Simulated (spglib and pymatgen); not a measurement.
```
Sr3Ta2ZnO9
1.0
    5.72531     0.00000     0.00000
   -2.86266     4.95826     0.00000
    0.00000     0.00000     7.07414
Sr Ta Zn O
3 2 1 9
Direct
  0.00000   0.00000   0.00000
  0.66667   0.33333   0.33781
  0.33333   0.66667   0.66219
  0.66667   0.33333   0.82350
  0.33333   0.66667   0.17650
  0.00000   0.00000   0.50000
  0.50000   0.00000   0.00000
  0.00000   0.50000   0.00000
  0.50000   0.50000   0.00000
  0.83035   0.66071   0.67678
  0.16965   0.33929   0.32322
  0.33929   0.16964   0.67678
  0.66071   0.83036   0.32322
  0.83036   0.16965   0.67678
  0.16964   0.83035   0.32322
```

Task: Find the space group, the conventional cell and the occupied Wyckoff positions.

Result: Trigonal, point group -3m, Pearson symbol hP15; the primitive cell holds 15 atoms. Sites, in one of the equivalent choices of origin:

Space group P-3m1 (No. 164); a = 5.7253 Å, b = 5.7253 Å, c = 7.0741 Å, α = 90.00°, β = 90.00°, γ = 120.00°

```csv
atom,site,symmetry,x,y,z
Sr,1a,-3m.,0.0000,0.0000,0.0000
Sr,2d,3m.,0.6667,0.3333,0.3378
Ta,2d,3m.,0.3333,0.6667,0.1765
Zn,1b,-3m.,0.0000,0.0000,0.5000
O,3e,.2/m.,0.0000,0.5000,0.0000
O,6i,.m.,0.1696,0.3393,0.3232
```

Structure: Materials Project mp-1103389, relaxed with DFT. (spglib and pymatgen; tolerance 0.01 Å.)
